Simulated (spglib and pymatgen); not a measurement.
Simulated powder pattern, Fe Kα, λ = 1.93735 Å (kinematic, ideal powder, no thermal factors, no anomalous dispersion; the 14 strongest lines at most, above 1 %, up to 2θ = 90°):

| 2θ (°) | I/Imax (%) |
|---|---|
| 31.55 | 100 |
| 36.59 | 15 |
| 52.71 | 99 |
| 62.75 | 90 |
| 65.88 | 6.2 |
| 77.79 | 7.5 |
| 86.35 | 17 |
| 89.17 | 4.1 |

Q: Which structure gives this pattern?
A) Al3CrO6, R3, hexagonal axes (No. 146), a = b = 4.8190 Å, c = 13.1216 Å, α = β = 90.00°, γ = 120.00°
B) Be8NbCr3, P3m1 (No. 156), a = b = 4.3211 Å, c = 7.0828 Å, α = β = 90.00°, γ = 120.00°
C) Be4AlCr, F-43m (No. 216), a = b = c = 6.1712 Å, α = β = γ = 90.00°
D) AlCrF5, Immm (No. 71), a = 3.6004 Å, b = 6.1934 Å, c = 7.4603 Å, α = β = γ = 90.00°

A: C, Be4AlCr, F-43m (No. 216), a = b = c = 6.1712 Å, α = β = γ = 90.00°

Other candidates: AlCrF5, DFT-relaxed, Materials Project mp-1262600; Al3CrO6, DFT-relaxed, Materials Project mp-1228485; Be8NbCr3, DFT-relaxed, Materials Project mp-1227423.

Structure: Materials Project mp-1227276, relaxed with DFT. By spglib and pymatgen, symprec 0.01 Å.
